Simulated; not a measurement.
# Debugging a many-body input for GeSO (1T monolayer (Janus))

Aim: the lowest exciton of GeSO (1T monolayer (Janus)). The first input has a fault.

Program: an electronic-structure code. Level of theory: Bethe-Salpeter equation with static RPA screening on LDA, plane waves, PAW; PAW set soft_1. Results are calculated unless marked as measured.

### 1. The starting structure

The cell holds 3 atoms: 1 Ge, 1 O and 1 S. Its edges and angles: a = 3.124 Å, b = 3.124 Å, c = 27.900 Å, α = 90.0°, β = 90.0°, γ = 120.0°. Vacuum lies along c.

The structure was relaxed with LDA. The runs that relaxed it are not among those shown. The Coulomb interaction is cut off across the vacuum.

### 2. First try

input.yaml

```yaml
crystal:
  lattice:
    - [3.1242280959, 0.0, 0.0]
    - [-1.5621140479, 2.7056608982, 0.0]
    - [0.0, 0.0, 27.9]
  atoms:
    - { symbol: Ge, position: [0.0, 0.0, 0.5092491062] }
    - { symbol: O, position: [0.3333333333, 0.6666666667, 0.5417298871] }
    - { symbol: S, position: [0.6666666667, 0.3333333333, 0.4582701129] }
  periodic: [true, true, false]
kpoints:
  mp_grid: { grid: [6, 6, 1] }
hamiltonian:
  xc: lda
  pseudopotentials: { kind: paw, paw: { folder: soft_1 }, xc_functional: pbe }
scf:
  occupations: { method: fixed }
gw:
  n_empty_bands: 248
  ecut_chi: 60
  qp_bands: [v2, c2]
  qp_kpoints: []
  bse: { transition_bands: [v2, c2], scissors: -1.5 }
```

Started as:

```
dft run input.yaml --threads 4 --pin off --max-ram 17510MiB --backend cpu --events-out ev --progress --plain --runs-dir out
```

Numbers of over 12 decimals in the logs are rounded to 6 here.

The program printed:

```text
Engine: dft, aarch64-unknown-linux-gnu
Pseudopotentials: kind: paw
Pseudopotential: Ge, paw, valence charge 14, recommended cutoff 420 eV (normal), soft_1/Ge.paw
Pseudopotential: O, paw, valence charge 6, recommended cutoff 420 eV (normal), soft_1/O.paw
Pseudopotential: S, paw, valence charge 6, recommended cutoff 420 eV (normal), soft_1/S.paw
Functional definition: SPW92
  exchange = slater_x
  correlation = pw_c
Crystal: 3 atoms, lattice volume = 235.842 Å³
Basis set: ecut = 420 eV, 4569 PW (Γ)
Bands: 17, of which v1, the nominal top of the filled ones, is band 13 counted from 1 (12 counted from 0)
Symmetry: 6 space group operations
Space group: P3m1 (ITA 156), of the structure as read, at distance tolerance 6.2e-5 Å
k-points: 7 of 36 (time reversal used)
Non-local potential: Ge, projectors of the file, l = 0: 2, l = 1: 2, l = 2: 3, l = 3: 1
Non-local potential: O, projectors of the file, l = 0: 2, l = 1: 2, l = 2: 1
Non-local potential: S, projectors of the file, l = 0: 2, l = 1: 2, l = 2: 1
PAW form: soft (Blöchl's): semilocal exchange-correlation on the pseudo side does not see the compensation charge
PAW frozen core: Ge, regenerated for the run's functional, and the local potential with it (the file was generated under x = pbe(κ = 0.804, μ = 0.219515), c = pbe(β = 0.066725))
PAW frozen core: O, regenerated for the run's functional, and the local potential with it (the file was generated under x = pbe(κ = 0.804, μ = 0.219515), c = pbe(β = 0.066725))
PAW frozen core: S, regenerated for the run's functional, and the local potential with it (the file was generated under x = pbe(κ = 0.804, μ = 0.219515), c = pbe(β = 0.066725))
PAW one-centre angular grid: Ge, 590 points (default); XC on 64 Gauss nodes
PAW one-centre angular grid: O, 110 points (default); XC on 64 Gauss nodes
PAW one-centre angular grid: S, 110 points (default); XC on 64 Gauss nodes
Initial density: superposition of atomic densities (neutral atoms: chi_scale 0, normalization atom)
Initial wavefunctions: pseudopotential atomic-orbital guess
Functional: x = slater, c = lda
SCF iter   1: F=—  HF=-5641.154693 eV  |F-HF|=—  |Δ(HF+E_count)|=         —  Δρ=4.61e-2  dr2=5.14e0  ethr=3.10e-3  ⟨swp⟩=8.0  Hψ=749  notcnv=0  defer=13
preconditioner: auto → none  [insulator: Δε(μ)=1.008 eV  Ē_g=19.214 eV  n_scr=16 (ndim 8)  ℏωp=12.3 eV  f_vac=0.783  ε∞_Penn≈1.4]
SCF iter   2: F=—  HF=-5641.392551 eV  |F-HF|=—  |Δ(HF+E_count)|=   2.38e-1  Δρ=5.40e-2  dr2=1.25e1  ethr=3.10e-3  ⟨swp⟩=6.1  Hψ=460  notcnv=0  defer=14  recentre
SCF iter   3: F=—  HF=-5640.245758 eV  |F-HF|=—  |Δ(HF+E_count)|=    1.15e0  Δρ=2.26e-2  dr2=2.88e0  ethr=3.10e-3  ⟨swp⟩=6.3  Hψ=417  notcnv=0  defer=13
SCF iter   4: F=—  HF=-5639.831983 eV  |F-HF|=—  |Δ(HF+E_count)|=   4.14e-1  Δρ=9.28e-3  dr2=9.05e-2  ethr=3.10e-3  ⟨swp⟩=4.1  Hψ=246  notcnv=0  defer=14
SCF iter   5: F=—  HF=-5639.826845 eV  |F-HF|=—  |Δ(HF+E_count)|=   5.14e-3  Δρ=4.32e-3  dr2=3.88e-2  ethr=3.48e-4  ⟨swp⟩=3.3  Hψ=300  notcnv=0  defer=14
SCF iter   6: F=—  HF=-5639.820456 eV  |F-HF|=—  |Δ(HF+E_count)|=   6.39e-3  Δρ=6.32e-4  dr2=4.61e-4  ethr=1.49e-4  ⟨swp⟩=2.9  Hψ=205  notcnv=0  defer=14
SCF iter   7: F=—  HF=-5639.820516 eV  |F-HF|=—  |Δ(HF+E_count)|=   5.96e-5  Δρ=1.68e-4  dr2=8.13e-5  ethr=1.77e-6  ⟨swp⟩=3.4  Hψ=294  notcnv=0  defer=14
SCF iter   8: F=—  HF=-5639.820502 eV  |F-HF|=—  |Δ(HF+E_count)|=   1.35e-5  Δρ=3.78e-5  dr2=1.22e-6  ethr=3.13e-7  ⟨swp⟩=2.9  Hψ=182  notcnv=0  defer=14
SCF iter   9: F=—  HF=-5639.820503 eV  |F-HF|=—  |Δ(HF+E_count)|=   3.66e-7  Δρ=8.35e-6  dr2=2.18e-7  ethr=4.71e-9  ⟨swp⟩=3.9  Hψ=287  notcnv=0  defer=14
SCF iter  10: F=-5639.820503 eV  HF=-5639.820503 eV  |F-HF|=1.35e-8  |Δ(HF+E_count)|=   5.65e-8  Δρ=2.44e-6  dr2=1.41e-8  ethr=3.85e-10  ⟨swp⟩=18.1  Hψ=937  notcnv=0
SCF 1 converged in 10 iterations: F = -5639.820503 eV  dr2 = 1.41e-8
[...]
WARN: gw: not made: G₀W₀ refused: gw.bse.scissors = -1.5 eV closes the least direct gap, 0.453189 eV on the levels of the self-consistent loop at fractional k = (0.000000, 0.000000, 0.000000) (k-index 0, counted from 0). Give a shift above -0.452555 eV, or none. The gap that is left must also exceed the exciton binding energy, and this is tested only in the Bethe–Salpeter solve. The run goes on to what it still can, and will not end as completed
SCF converged after 10 iterations
Free energy (F): -5639.820503 eV
Harris-Foulkes:  -5639.820503 eV  (|F-HF|=1.35e-8)
Internal energy: -5639.820503 eV  (E = F + TS)
E sigma→0 (E₀):  -5639.820503 eV
Fermi energy:    -6.071167 eV
--- Per-component energies (eV) ---
  E_band       = -530.252812
  E_kinetic    = 368.572312
  E_local      = -45205.396285  (includes V_loc(G=0)·N_el)
  E_nonlocal   = 317.102325
  E_hartree    = 22294.544009
  E_xc         = -229.197358
  E_vxc        = -238.348859  (∫ρ·V_xc dr)
  E_paw        = -2669.591480  (= ΣΔE_a)
  E_vpaw       = -361.271021  (= ΣTr[D̂ρ^β])
  E_aug_tail   = 0.000781  (compensation charges beyond the density's cutoff)
  E_ewald      = 19481.986748
  E_core_change = 2.158446  (= ΣΔE_core)
  E_smearing   = -0.000000  (= −TS)
  E_closure    = -0.000000  (closes the sum)
  Σ components = -5639.820503   (vs F -5639.820503, Δ=0.00e0)
--- Band table (eV; the first three rows and the last of 7) ---
  k-point 0: bands = [... 9 lower, -9.7935, -8.5481, -6.0712, -6.0712, -5.6180, -1.0381 (-1.0385°), -0.7074, 0.0095]
  k-point 1: bands = [... 9 lower, -10.1641, -8.3856, -8.1340, -6.4659, -4.5145, -1.6118 (-1.6118°), -0.3688, 0.5802]
  k-point 2: bands = [... 9 lower, -10.8220, -9.8896, -8.1123, -7.0512, -4.5910, -1.6205, 0.0154, 1.5342]
  k-point 6: bands = [... 9 lower, -11.8518, -11.4266, -8.4780, -7.8250, -3.7688, -0.6089, 0.6932, 1.5660]
  ° read free of the cell's end (the report's vacuum.weakly_bound_levels)
Error: G₀W₀ refused: gw.bse.scissors = -1.5 eV closes the least direct gap, 0.453189 eV on the levels of the self-consistent loop at fractional k = (0.000000, 0.000000, 0.000000) (k-index 0, counted from 0). Give a shift above -0.452555 eV, or none. The gap that is left must also exceed the exciton binding energy, and this is tested only in the Bethe–Salpeter solve
```

The job ended after 1.7 s (4 threads of Arm Neoverse V1, shared host; peak memory 0.41 GiB).

Q: What is the fault?

The self-consistent loop converged; the step after it was not made. The program's words: G₀W₀ refused: gw.bse.scissors = -1.5 eV closes the least direct gap, 0.453189 eV on the levels of the self-consistent loop at fractional k = (0.000000, 0.000000, 0.000000) (k-index 0, counted from 0). Give a shift above -0.452555 eV, or none. The gap that is left must also exceed the exciton binding energy, and this is tested only in the Bethe–Salpeter solve

The fault: negative scissors that close the gap. A shift more negative than minus the least direct gap leaves transitions of zero or negative energy.

### 3. A better input

Light makes an electron and a hole together. The Bethe-Salpeter equation adds their screened attraction and their exchange, in a window of bands around the gap. The screening is rebuilt for this mesh, statically, with 135 empty bands and 100 eV, which need not match the G0W0 run that gave the shift.

input.yaml, the sections that differ from step 2:

```yaml
kpoints:
  mp_grid: { grid: [12, 12, 1] }
gw:
  n_empty_bands: 135
  ecut_chi: 100
  qp_bands: [v1, c1]
  qp_kpoints: []
  bse:
    transition_bands: [v2, c2]
    qp_source: scissors
    spin: both
    broadening: 0.05
    e_max: 5
    de: 0.05
    n_excitons: 12
    scissors: 1.464
# crystal, hamiltonian, scf: as in step 2
```

The program printed:

```text
[...]
Crystal: 3 atoms, lattice volume = 235.842 Å³
Basis set: ecut = 420 eV, 4569 PW (Γ)
Bands: 17, of which v1, the nominal top of the filled ones, is band 13 counted from 1 (12 counted from 0)
[... 1 set-up line left out ...]
[...]
k-points: 19 of 144 (time reversal used)
[...]
SCF iter   1: F=—  HF=-5641.168550 eV  |F-HF|=—  |Δ(HF+E_count)|=         —  Δρ=4.61e-2  dr2=5.14e0  ethr=3.10e-3  ⟨swp⟩=8.5  Hψ=2095  notcnv=0  defer=35
[...]
SCF iter  10: F=-5639.837590 eV  HF=-5639.837590 eV  |F-HF|=1.69e-8  |Δ(HF+E_count)|=   3.58e-7  Δρ=2.94e-6  dr2=1.65e-8  ethr=3.85e-10  ⟨swp⟩=17.1  Hψ=2887  notcnv=0
SCF 1 converged in 10 iterations: F = -5639.837590 eV  dr2 = 1.65e-8
[...]
NSCF: frozen V_eff on 19 k-points
G₀W₀ screening: q 1/19
[... further progress lines ...]
BSE kernel: spin channel 1/2
BSE solve: spin channel 1/2
BSE kernel: spin channel 2/2
BSE solve: spin channel 2/2
[...]
eigenvalues of the whole cell's RPA ε∞ on this k-mesh (on a slab, of 1 + 4πα/V) = 1.1321, 2.7293, 2.7293; static W/v taken at q = 0 is 0.594822
  no quasiparticle row is asked (gw.qp_kpoints: []): no self-energy is formed
--- BSE, the full Hamiltonian: transition bands 12..15 (1-based), QP source scissors Δ = 1.4640 eV, η = 0.0500 eV ---
  direct gap over the transition bands E_g = 1.9300 eV
  independent-particle ε₂ (isotropic): the first peak in photon energy that reaches 0.5 of the largest value on the photon grid stands at 1.9500 eV
  singlet: D = 576 transitions (at most N_k N_v N_c = 144·2·2), matrices of 0.88 MB by symmetry, their asymmetry as assembled 2.86e-13
    solver: dense (576 poles)
    ε₂ (isotropic): the first peak in photon energy that reaches 0.5 of the largest value on the photon grid stands at 1.1500 eV
    lowest excitons Ω (binding E_g − Ω): Ω1 = 1.1477 eV (0.7823 eV) Ω2 = 1.1477 eV (0.7823 eV) Ω3 = 1.6528 eV (0.2772 eV)
  triplet (exchange-off; dark — its exciton energies are the physical product): D = 576 transitions (at most N_k N_v N_c = 144·2·2), matrices of 0.88 MB by symmetry, their asymmetry as assembled 2.99e-13
    solver: dense (576 poles)
[...]
[key lines of the parts left out:]
SCF converged after 10 iterations
Free energy (F): -5639.837590 eV
Fermi energy:    -6.089160 eV
```

Wall time 2.3 min (4 threads); peak memory 1.4 GiB; 8.8 min of CPU time.

Numbers from this step:

| Item | Value |
| --- | --- |
| lowest singlet exciton | 1.148 eV |
| binding of the lowest state below the direct gap | 0.7823 eV |
| first strong exciton (over a fiftieth of the strongest listed) | 1.148 eV |
| direct gap of the transition levels | 1.93 eV |
| transitions in the window | 576 |
| lowest triplet exciton | 1.131 eV |
| triplet binding | 0.7990 eV |

The lowest singlet stands at 1.148 eV, 0.782 eV under the least direct gap on its mesh.

### 4. Outcome

```json
{
  "first try": "the many-body step was refused after 1.7 s",
  "better run": "lowest singlet 1.15 eV (12×12×1 mesh, bands v2 to c2, scissors 1.464 eV, screening to 100 eV, broadening 0.05 eV)"
}
```

With a shift of +1.46 eV, taken from G0W0, the step runs. The lowest singlet lies at 1.148 eV, 0.782 eV below the direct gap of 1.930 eV and is bright. The many-body steps are scalar-relativistic: spin-orbit coupling is not in them.

[Paths, hosts, dates, memory and timing lines, banners, echoed tables and standing remarks are left out of the program output.]

[Logs are printed without paths, hosts, clocks, repeated set-up lines and the standing remarks that a program may print on its own settings, such as how far it seeks lower states.]

[Runs of the session that timed out or met a known fault of the program may be left out.]

[Cells called generated may have been cut or substituted from an entry of the Crystallography Open Database or the Materials Project.]

[Hosts, paths, dates, database ids (printed as entryN), source tags and the programs' standing remarks are cut or masked in the printed files.]
